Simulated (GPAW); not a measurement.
Identify the compound from its spectrum

Method: GPAW, PBE, RPA, without spin-orbit coupling, line width 0.1 eV (Lorentzian); metals get a typed carrier damping. The response is along the first axis of the cell.

```json
{"E (eV)": "0.50", "Im ε": "44.79"}
{"E (eV)": "1.00", "Im ε": "11.64"}
{"E (eV)": "1.50", "Im ε": "8.33"}
{"E (eV)": "2.00", "Im ε": "11.43"}
{"E (eV)": "2.50", "Im ε": "33.86"}
{"E (eV)": "3.00", "Im ε": "37.62"}
{"E (eV)": "3.50", "Im ε": "27.72"}
{"E (eV)": "4.00", "Im ε": "27.16"}
{"E (eV)": "4.50", "Im ε": "18.44"}
{"E (eV)": "5.00", "Im ε": "12.28"}
{"E (eV)": "5.50", "Im ε": "8.62"}
{"E (eV)": "6.00", "Im ε": "7.78"}
{"E (eV)": "6.50", "Im ε": "5.63"}
{"E (eV)": "7.00", "Im ε": "4.66"}
{"E (eV)": "7.50", "Im ε": "3.60"}
{"E (eV)": "8.00", "Im ε": "3.02"}
{"E (eV)": "8.50", "Im ε": "3.07"}
{"E (eV)": "9.00", "Im ε": "3.28"}
{"E (eV)": "9.50", "Im ε": "3.35"}
{"E (eV)": "10.00", "Im ε": "4.04"}
```

Problem. Which of these systems gave the spectrum?
A. MoSe2 (P6_3/mmc)
B. Os (P6_3/mmc)
C. KF (Fm-3m)
D. Li (Im-3m)

Solution. B. Os (P6_3/mmc): a metal, with a Drude term, main peak of the conductivity above 1 eV at 2.89 eV. The others: Li (Im-3m), a metal, with a Drude term, main peak of the conductivity above 1 eV at 4.87 eV; KF (Fm-3m), ε∞ = 1.89 along the first axis, strongest peak along the first axis at 10.47 eV; MoSe2 (P6_3/mmc), ε∞ = 14.90 along the first axis, strongest peak along the first axis at 2.79 eV.

Measured cost of this study's runs, whether or not they are used above (GPAW, PBE), on shared hosts:

| run | formula | atoms | k-mesh | cutoff | local-field cutoff | hardware | wall time |
| --- | --- | --- | --- | --- | --- | --- | --- |
| SCF | Os | 2 | 9×9×5 | 400 eV | – | 1 thread of Arm Neoverse V1 | 11 s |
| states at fixed density | Os | 2 | 24×24×12 | 400 eV | – | 1 thread of Arm Neoverse V1 | 4 min |
| dielectric function | Os | 2 | 24×24×12 | 400 eV | 30 eV | 1 thread of Arm Neoverse V1 | 48 s |
| SCF | Li | 1 | 9×9×9 | 450 eV | – | 1 thread of Arm Neoverse V2 | 1.7 s |
| states at fixed density | Li | 1 | 20×20×20 | 450 eV | – | 1 thread of Arm Neoverse V2 | 25 s |
| dielectric function | Li | 1 | 20×20×20 | 450 eV | 50 eV | 1 thread of Arm Neoverse V2 | 3.5 s |
| states at fixed density | Li | 1 | 12×12×12 | 450 eV | – | 1 thread of Arm Neoverse V2 | 7.8 s |
| SCF | KF | 2 | 7×7×7 | 500 eV | – | 1 thread of Arm Neoverse V2 | 3.7 s |
| states at fixed density | KF | 2 | 11×11×11 | 500 eV | – | 1 thread of Arm Neoverse V2 | 24 s |
| dielectric function | KF | 2 | 11×11×11 | 500 eV | 60 eV | 1 thread of Arm Neoverse V2 | 5.5 s |
| SCF | MoSe2 | 6 | 9×9×2 | 400 eV | – | 1 thread of Arm Neoverse V2 | 26 s |
| states at fixed density | MoSe2 | 6 | 12×12×6 | 400 eV | – | 1 thread of Arm Neoverse V2 | 8.4 min |
| dielectric function | MoSe2 | 6 | 12×12×6 | 400 eV | 50 eV | 1 thread of Arm Neoverse V2 | 51 s |

Each time is that of one step. Some steps read the files of earlier runs, which need not all be listed here.

[Logs are printed without paths, hosts, clocks, repeated set-up lines and the standing remarks that a program may print on its own settings, such as how far it seeks lower states.]
